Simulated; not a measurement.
## A defect in a wire: armchair graphene nanoribbon (N = 6, H edges), B and B in place of neighbours C and C

Wanted: the relaxed defect and the transmission past it, beside the channels of the perfect wire.

Method: DFT PBE, plane waves, PAW; relaxation of a wire's period, in the first sound run; inputs show where later runs differ.

Report form: the programs' logs are mostly left out.

## 1. The structure

The cell holds 16 atoms: 12 C and 4 H. Cell: a = 15.002 Å, b = 7.000 Å, c = 4.260 Å, α = 90.0°, β = 90.0°, γ = 90.0°. Vacuum lies along a and b. The structure's axis is c.

## 2. Relaxation of atoms and period

Band widths follow the bond lengths, so the wire is relaxed first. The atoms and the third cell vector are free; the box across stays fixed as vacuum. A Fermi-Dirac smearing is set since the result may be a metal. The pressure printed is a third of the stress's trace over the whole box, vacuum included; only the stress along the axis is relaxed.

The input, input.yaml:

```yaml
crystal:
  lattice:
    - [15.002, 0.0, 0.0]
    - [0.0, 7.0, 0.0]
    - [0.0, 0.0, 4.26]
  atoms:
    - { symbol: C, position: [0.295070469, 0.5, 0.0] }
    - { symbol: C, position: [0.459016086, 0.5, 0.0] }
    - { symbol: C, position: [0.622961703, 0.5, 0.0] }
    - { symbol: C, position: [0.295070469, 0.5, 0.333333333] }
    - { symbol: C, position: [0.459016086, 0.5, 0.333333333] }
    - { symbol: C, position: [0.622961703, 0.5, 0.333333333] }
    - { symbol: H, position: [0.766702755, 0.5, 0.374413146] }
    - { symbol: H, position: [0.233302226, 0.5, 0.458920188] }
    - { symbol: C, position: [0.377043278, 0.5, 0.5] }
    - { symbol: C, position: [0.540988895, 0.5, 0.5] }
    - { symbol: C, position: [0.704934512, 0.5, 0.5] }
    - { symbol: C, position: [0.377043278, 0.5, 0.833333333] }
    - { symbol: C, position: [0.540988895, 0.5, 0.833333333] }
    - { symbol: C, position: [0.704934512, 0.5, 0.833333333] }
    - { symbol: H, position: [0.233302226, 0.5, 0.874413146] }
    - { symbol: H, position: [0.766702755, 0.5, 0.958920188] }
kpoints:
  mp_grid: { grid: [1, 1, 19] }
scf:
  occupations: { method: fermi_dirac, width: 0.05 }
hamiltonian:
  xc: pbe
relax:
  cell: { fix: [a, b, alpha, beta, gamma] }
  max_steps: 60
```

The run is started by

```bash
> dft run input.yaml --threads 4 --pin off --max-ram 16384MiB --backend cpu --events-out ev --progress --plain --runs-dir out
```

The job ended after 17 s (4 threads of Arm Neoverse V1, shared host; peak memory 0.87 GiB).

The steps of the relaxation:

| step | energy less that of the first step (eV) | largest force component (eV/Å) | pressure (GPa) | volume (Å³) |
| --- | --- | --- | --- | --- |
| 1 | 0.0000 | 2.2187 | 0.41 | 447.36 |
| 2 | -0.2095 | 0.5990 | 0.11 | 452.00 |
| 3 | -0.2269 | 0.0816 | 0.07 | 452.64 |
| 4 | -0.2271 | 0.0328 | 0.03 | 452.82 |
| 5 | -0.2271 | 0.0034 | 0.03 | 452.80 |
| 6* | -0.2324 | 0.0028 | 0.05 | 452.80 |

Relaxation steps marked * repeat the geometry before them on a plane-wave basis chosen anew for their cell, so energy and pressure can jump there.

The run keeps the 8 symmetry operations that it works with, so distortions that break them were not tested.

| cell as run | before | after | change |
| --- | --- | --- | --- |
| c (Å) | 4.260 | 4.312 | +1.2 % |

The atoms that moved most (Å, along periodic axes as changes of fractional coordinates times the final cell, across vacuum about the mean position):

| atom | dx | dy | dz | length |
| --- | --- | --- | --- | --- |
| H8 | -0.006 | 0.000 | -0.059 | 0.060 |
| H16 | 0.006 | 0.000 | -0.059 | 0.060 |
| H15 | -0.006 | 0.000 | 0.059 | 0.060 |
| H7 | 0.006 | 0.000 | 0.059 | 0.060 |
| C1 | 0.027 | 0.000 | 0.031 | 0.041 |
| C11 | -0.027 | 0.000 | 0.031 | 0.041 |
| C4 | 0.027 | 0.000 | -0.031 | 0.041 |
| C14 | -0.027 | 0.000 | -0.031 | 0.041 |

This step gave:

```
cell length along the wire : 4.312 Å
```

The cell's length comes to 4.312 Å with spin left out.

## 3. Bands of the perfect wire

This step: DFT PBE, plane waves, PAW; channels and complex bands of a perfect wire.

At the relaxed period the Bloch states of the perfect wire are found at each energy: those that move forward count the open channels, and those that decay describe how a disturbance dies away inside the wire itself. An energy step of 0.035 eV is under the 0.039 eV that the program asks for its thermal average at 300 K.

The input, input.yaml:

```yaml
crystal:
  lattice:
    - [15.002, 0.0, 0.0]
    - [0.0, 7.0, 0.0]
    - [0.0, 0.0, 4.3118171756]
  atoms:
    - { symbol: C, position: [0.296865116, 0.5, 0.007077224] }
    - { symbol: C, position: [0.458616958, 0.5, 0.000435019] }
    - { symbol: C, position: [0.623195498, 0.5, 0.998311204] }
    - { symbol: C, position: [0.296865116, 0.5, 0.326256109] }
    - { symbol: C, position: [0.458616958, 0.5, 0.332898314] }
    - { symbol: C, position: [0.623195498, 0.5, 0.33502213] }
    - { symbol: H, position: [0.767085672, 0.5, 0.38817803] }
    - { symbol: H, position: [0.232914328, 0.5, 0.445155303] }
    - { symbol: C, position: [0.376804502, 0.5, 0.498311204] }
    - { symbol: C, position: [0.541383042, 0.5, 0.500435019] }
    - { symbol: C, position: [0.703134884, 0.5, 0.507077224] }
    - { symbol: C, position: [0.376804502, 0.5, 0.83502213] }
    - { symbol: C, position: [0.541383042, 0.5, 0.832898314] }
    - { symbol: C, position: [0.703134884, 0.5, 0.826256109] }
    - { symbol: H, position: [0.232914328, 0.5, 0.88817803] }
    - { symbol: H, position: [0.767085672, 0.5, 0.945155303] }
kpoints:
  mp_grid: { grid: [1, 1, 19] }
scf:
  occupations: { method: fermi_dirac, width: 0.05 }
hamiltonian:
  xc: pbe
output:
  transmission:
    e_range: [-1.26, 1.26]
    de: 0.035
    kmesh: [1, 1]
    reduced_basis: true
    leads: [[0, 0]]
basis:
  ecutwfc: "350 eV"
```

It took 19 min on 4 threads; peak memory 5.2 GiB.

This step gave:

```yaml
channels_at_the_energy_nearest_the_fermi_level_one_spin: 0
conductance_of_the_lead_as_this_run_defines_it: 9.37e-10 G₀
slowest_decay_in_the_lead_at_the_energy_nearest_the_fermi_level: 0.0857 Å⁻¹
band_gap: 1.112 eV
```

The open channels of the lead, one spin by energy, zero at the Fermi level:

energy (eV), open channels of the lead, one spin and a bar:
```
    -1.26       1.00 ##############################
    -1.19       1.00 ##############################
    -1.12       1.00 ##############################
    -1.05       1.00 ##############################
    -0.98       1.00 ##############################
    -0.91       1.00 ##############################
    -0.84       1.00 ##############################
    -0.77       1.00 ##############################
    -0.70       1.00 ##############################
    -0.63       1.00 ##############################
    -0.59       1.00 ##############################
    -0.53       0.00 
    -0.46       0.00 
    -0.39       0.00 
    -0.32       0.00 
    -0.24       0.00 
    -0.17       0.00 
    -0.10       0.00 
    -0.04       0.00 
     0.00       0.00 
     0.04       0.00 
     0.10       0.00 
     0.17       0.00 
     0.24       0.00 
     0.32       0.00 
     0.39       0.00 
     0.46       0.00 
     0.53       0.00 
     0.59       1.00 ##############################
     0.63       1.00 ##############################
     0.70       1.00 ##############################
     0.77       1.00 ##############################
     0.84       1.00 ##############################
     0.91       1.00 ##############################
     0.98       1.00 ##############################
     1.05       1.00 ##############################
     1.12       1.00 ##############################
     1.19       1.00 ##############################
     1.26       1.00 ##############################
```

The slowest values at each energy, most degenerate partners merged, listed up to 1.5 1/Å. Im kz of the slowest decaying states against energy, zero at the Fermi level:

| energy (eV) | decay 1 (Å⁻¹) | decay 2 (Å⁻¹) | decay 3 (Å⁻¹) | decay 4 (Å⁻¹) |
| --- | --- | --- | --- | --- |
| -1.26 | 0.164 | 0.465 | 0.475 | 0.477 |
| -1.16 | 0.173 | 0.470 | 0.481 | 0.489 |
| -1.05 | 0.180 | 0.474 | 0.487 | 0.498 |
| -0.94 | 0.186 | 0.478 | 0.493 | 0.504 |
| -0.84 | 0.192 | 0.482 | 0.498 | 0.508 |
| -0.77 | 0.194 | 0.485 | 0.502 | 0.510 |
| -0.67 | 0.198 | 0.488 | 0.506 | 0.512 |
| -0.56 | 0.0125 | 0.201 | 0.492 | 0.510 |
| -0.46 | 0.0514 | 0.203 | 0.495 | 0.510 |
| -0.35 | 0.0678 | 0.204 | 0.497 | 0.508 |
| -0.24 | 0.0777 | 0.204 | 0.500 | 0.504 |
| -0.14 | 0.0833 | 0.204 | 0.500 | 0.502 |
| -0.04 | 0.0856 | 0.203 | 0.494 | 0.504 |
| 0.00 | 0.0857 | 0.202 | 0.492 | 0.505 |
| 0.04 | 0.0855 | 0.202 | 0.490 | 0.506 |
| 0.14 | 0.0826 | 0.199 | 0.482 | 0.508 |
| 0.24 | 0.0763 | 0.196 | 0.474 | 0.509 |
| 0.35 | 0.0656 | 0.193 | 0.464 | 0.510 |
| 0.46 | 0.0475 | 0.188 | 0.454 | 0.512 |
| 0.56 | 0.182 | 0.442 | 0.512 | 0.535 |
| 0.67 | 0.176 | 0.429 | 0.513 | 0.536 |
| 0.77 | 0.168 | 0.414 | 0.514 | 0.536 |
| 0.84 | 0.163 | 0.403 | 0.514 | 0.536 |
| 0.94 | 0.153 | 0.385 | 0.514 | 0.536 |
| 1.05 | 0.142 | 0.364 | 0.514 | 0.535 |
| 1.16 | 0.128 | 0.340 | 0.514 | 0.534 |
| 1.26 | 0.112 | 0.311 | 0.513 | 0.533 |

By hand: a barrier of this wire, of length L, would pass T ∝ exp(−2κL) at this energy; with κ = 0.0857 Å⁻¹ one decade takes ln 10 / (2κ) = 13.4 Å.

At the computed energy nearest the Fermi level there are 0 channels a spin, and the thermal average gives 9.4e-10 G₀; the gap is 1.11 eV.

## 4. Relaxation of the scattering region

This step: DFT PBE, plane waves, PAW; relaxation of a junction in a wire, ends held.

System of this step: armchair graphene nanoribbon (N = 6, H edges), B and B in place of neighbours C and C. The cell holds 112 atoms: 82 C, 28 H and 2 B. Cell: a = 15.002 Å, b = 7.000 Å, c = 30.183 Å, α = 90.0°, β = 90.0°, γ = 90.0°. Regions: held atoms, 64 atoms (48 C and 16 H); free atoms, 48 atoms (34 C, 12 H and 2 B). Vacuum lies along a and b. The structure's axis is c.

48 atoms at the defect are free to relax, while 64 stay where the perfect wire has them, so that the ends still repeat as a lead. The cutoff is set under the files' recommended one to save time.

The input, input.yaml:

```yaml
crystal:
  lattice:
    - [15.002, 0.0, 0.0]
    - [0.0, 7.0, 0.0]
    - [0.0, 0.0, 30.1827202293]
  atoms:
    - { symbol: C, position: [0.296865116, 0.5, 0.001011032] }
    - { symbol: C, position: [0.458616958, 0.5, 6.2146e-05] }
    - { symbol: C, position: [0.623195498, 0.5, 0.999758743] }
    - { symbol: C, position: [0.296865116, 0.5, 0.046608016] }
    - { symbol: C, position: [0.458616958, 0.5, 0.047556902] }
    - { symbol: C, position: [0.623195498, 0.5, 0.047860304] }
    - { symbol: H, position: [0.767085672, 0.5, 0.055454004] }
    - { symbol: H, position: [0.232914328, 0.5, 0.063593615] }
    - { symbol: C, position: [0.376804502, 0.5, 0.071187315] }
    - { symbol: C, position: [0.541383042, 0.5, 0.071490717] }
    - { symbol: C, position: [0.703134884, 0.5, 0.072439603] }
    - { symbol: C, position: [0.376804502, 0.5, 0.119288876] }
    - { symbol: C, position: [0.541383042, 0.5, 0.118985473] }
    - { symbol: C, position: [0.703134884, 0.5, 0.118036587] }
    - { symbol: H, position: [0.232914328, 0.5, 0.126882576] }
    - { symbol: H, position: [0.767085672, 0.5, 0.135022186] }
    - { symbol: C, position: [0.296865116, 0.5, 0.143868175] }
    - { symbol: C, position: [0.458616958, 0.5, 0.142919288] }
    - { symbol: C, position: [0.623195498, 0.5, 0.142615886] }
    - { symbol: C, position: [0.296865116, 0.5, 0.189465158] }
    - { symbol: C, position: [0.458616958, 0.5, 0.190414045] }
    - { symbol: C, position: [0.623195498, 0.5, 0.190717447] }
    - { symbol: H, position: [0.767085672, 0.5, 0.198311147] }
    - { symbol: H, position: [0.232914328, 0.5, 0.206450758] }
    - { symbol: C, position: [0.376804502, 0.5, 0.214044458] }
    - { symbol: C, position: [0.541383042, 0.5, 0.21434786] }
    - { symbol: C, position: [0.703134884, 0.5, 0.215296746] }
    - { symbol: C, position: [0.376804502, 0.5, 0.262146019] }
    - { symbol: C, position: [0.541383042, 0.5, 0.261842616] }
    - { symbol: C, position: [0.703134884, 0.5, 0.26089373] }
[... 76 atom lines left out ...]
    - { symbol: C, position: [0.703134884, 0.5, 0.929582461] }
    - { symbol: C, position: [0.376804502, 0.5, 0.976431733] }
    - { symbol: C, position: [0.541383042, 0.5, 0.976128331] }
    - { symbol: C, position: [0.703134884, 0.5, 0.975179444] }
    - { symbol: H, position: [0.232914328, 0.5, 0.984025433] }
    - { symbol: H, position: [0.767085672, 0.5, 0.992165043] }
magnetization:
  spin_polarized: true
kpoints:
  mp_grid: { grid: [1, 1, 1] }
scf:
  occupations: { method: fermi_dirac, width: 0.1 }
hamiltonian:
  xc: pbe
relax:
  constraints:
    - { sites: [0, 1, 2, 3, 4, 5, 6, 7, 8, 9, 10, 11, 12, 13, 14, 15, 16, 17, 18, 19, 20, 21, 22, 23, 24, 25, 26, 27, 28, 29, 30, 31, 80, 81, 82, 83, 84, 85, 86, 87, 88, 89, 90, 91, 92, 93, 94, 95, 96, 97, 98, 99, 100, 101, 102, 103, 104, 105, 106, 107, 108, 109, 110, 111] }
  f_tol: 0.06
  max_steps: 35
basis:
  ecutwfc: "350 eV"
```

Elapsed: 2.8 min, on 4 threads; peak memory 3.8 GiB.

The steps of the relaxation:

| step | energy less that of the first step (eV) | largest force component (eV/Å) |
| --- | --- | --- |
| 1 | 0.0000 | 4.3995 |
| 2 | -1.3162 | 1.6262 |
| 3 | -1.5384 | 1.4453 |
| 4 | -1.6674 | 0.2083 |
| 5 | -1.6750 | 0.1461 |
| 6 | -1.6760 | 0.0352 |

Forces are held to the 2 operations that the run works with; a distortion that breaks them can't arise in this run.

The atoms that moved most (Å):

| atom | dx | dy | dz | length |
| --- | --- | --- | --- | --- |
| H56 | -0.395 | 0.000 | -0.276 | 0.481 |
| C52 | -0.308 | 0.000 | -0.102 | 0.325 |
| B57 | -0.248 | 0.000 | 0.039 | 0.251 |
| H47 | -0.050 | 0.000 | -0.192 | 0.198 |
| C60 | -0.124 | 0.000 | 0.097 | 0.158 |
| H72 | -0.041 | 0.000 | 0.151 | 0.157 |
| C65 | -0.099 | 0.000 | 0.118 | 0.154 |
| H63 | -0.101 | 0.000 | 0.110 | 0.149 |

Numbers from this step:

```yaml
energy_at_zero_smearing: -21326.6834 eV
```

The largest force component on a free atom ends at 0.035 eV/Å, under the limit of 0.06. The first B ends nearest to C at 1.50 Å, C at 1.51 Å and B at 1.63 Å.

(Continued in part 2 of 2.)

[Logs are printed without paths, hosts, clocks, repeated set-up lines and the standing remarks that a program may print on its own settings, such as how far it seeks lower states.]

[Hosts, paths, dates, database ids (printed as entryN), source tags and the programs' standing remarks are cut or masked in the printed files.]
